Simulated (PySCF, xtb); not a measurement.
Ge(H)2(SeH)2 (GeH₄Se₂), SMILES [SeH][GeH2][SeH]. Other conformers were not sampled.

Harmonic wavenumbers (cm⁻¹) from GFN2-xTB in xtb at its own minimum, in rising order: 82, 97, 152, 236, 270, 346, 519, 546, 638, 678, 806, 1808, 1879, 2045, 2054.

**Question.** What does PBE-D3(BJ)/def2-SVP run with PySCF give at its own minimum? (Estimate from the structure and the level; the computed values follow.)

**Answer.** 76, 164, 175, 255, 295, 387, 544, 620, 711, 731, 815, 2066, 2086, 2360, 2361. Paired by order, the mean absolute difference is 100 cm⁻¹ and the zero-point energies are 17.4 and 19.5 kcal/mol.
